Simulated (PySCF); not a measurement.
Gas-phase reaction: 2 CH3SiH2 + 3 CHF2 = 2 SiH3F + 2 CF2 + C3H7 (i-propyl)

Energies from PySCF, thermal terms from the rigid-rotor harmonic-oscillator model, ideal gas at 1 bar. † marks an energy on the PBE0/def2-TZVP geometry and frequencies; other levels use their own. 6-31G* has spherical d functions here. Open shells (unrestricted): CH3SiH2 (multiplicity 2), CHF2 (multiplicity 2), C3H7 (i-propyl) (multiplicity 2); the rest are closed-shell singlets. CH3SiH2, CHF2: computed as isolated molecules; such fragments, hydroxides, amides, oligomers or adducts are transient or little studied in the gas.

HF/6-31G* gives ΔH°(298 K) = -431 kJ.

### Question
What do LDA/def2-TZVP†, BLYP/def2-TZVP†, PBE/def2-SVP give?

### Answer
LDA/def2-TZVP†: -477 kJ; BLYP/def2-TZVP†: -515 kJ; PBE/def2-SVP: -421 kJ. For scale, ΔH°(298 K) is -431 kJ at this level, -574 kJ at ωB97M-V/def2-TZVP†, and runs from -631 to -408 kJ over the 19 levels computed († marks an energy on the PBE0/def2-TZVP geometry).
